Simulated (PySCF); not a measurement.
Gas-phase reaction: Si₂H₅ + HF → SiH₂F + SiH₄

Energies from PySCF (xtb for GFN2), thermal terms from the rigid-rotor harmonic-oscillator model, ideal gas at 1 bar. † marks an energy on the PBE0/def2-TZVP geometry and frequencies; other levels use their own. MP2 and CCSD(T) freeze the core. Open shells (unrestricted): Si₂H₅ (multiplicity 2), SiH₂F (multiplicity 2); the rest are closed-shell singlets. GFN2 has no spin-polarisation term. Si₂H₅, SiH₂F: computed as isolated molecules; such fragments, hydroxides, amides, oligomers or adducts are transient or little studied in the gas. MP2 isn't extrapolated to the basis-set limit; its ΔH°(298 K) is -106.4 kJ in def2-SVP and -111.5 kJ in def2-TZVPP. CCSD(T) isn't extrapolated to the basis-set limit; its ΔH°(298 K) is -100.0 kJ in def2-SVP and -103.9 kJ in def2-TZVPP. The harmonic model lacks anharmonicity and excited electronic states, which grow with temperature; levels with a mode under 35 cm⁻¹ are left out. Internal rotation in Si₂H₅ is treated as a harmonic vibration of one conformer, which makes the entropy rough.

| level | ΔE electronic, kJ | ΔH°(298 K), kJ | ΔS°(298 K), J/K | ΔG°(2000 K), kJ |
|---|---|---|---|---|
| CCSD(T)/def2-TZVPP† | -100 | -104 | -11 | -59 |
| GFN2-xTB | -214 | -215 | -12 | -173 |
| MP2/def2-TZVPP† | -108 | -111 | -11 | -66 |
| PBE/def2-TZVP† | -94 | -97 | -11 | -52 |
| ωB97M-V/def2-TZVP† | -113 | -117 | -11 | -71 |
ΔH° is lowest at GFN2-xTB and highest at PBE/def2-TZVP†. No reference value is set beside these.
